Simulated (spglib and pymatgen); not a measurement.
**HoZn₃: a form to analyse**

```
CELL_PARAMETERS angstrom
      6.60293     0.00000     0.00000
      0.00000     4.31014     0.00000
      0.00000     0.00000     9.97371
ATOMIC_POSITIONS crystal
  Ho 0.27827 0.25000 0.66114
  Ho 0.72173 0.75000 0.33886
  Ho 0.22173 0.75000 0.16114
  Ho 0.77827 0.25000 0.83886
  Zn 0.53751 0.25000 0.10613
  Zn 0.46249 0.75000 0.89387
  Zn 0.96249 0.75000 0.60613
  Zn 0.03751 0.25000 0.39387
  Zn 0.27781 0.75000 0.45574
  Zn 0.72219 0.25000 0.54426
  Zn 0.22219 0.25000 0.95574
  Zn 0.77781 0.75000 0.04426
  Zn 0.58095 0.75000 0.64526
  Zn 0.41905 0.25000 0.35474
  Zn 0.91905 0.25000 0.14526
  Zn 0.08095 0.75000 0.85474
```

Task: Give the reciprocal lattice vectors (with 2π) and the volume of the Brillouin zone.

Result: rows in 1/Å:
```
0.9516  0.0000  0.0000
0.0000  1.4578  0.0000
0.0000  0.0000  0.6300
```

Zone volume 0.8739 Å⁻³.

Task: Reduce the Γ-centred 6×8×4 Monkhorst–Pack mesh by symmetry and time reversal: how many points are left?

Result: 60 of 192.

Structure: Materials Project mp-30736, relaxed with DFT. (spglib and pymatgen; tolerance 0.01 Å.)
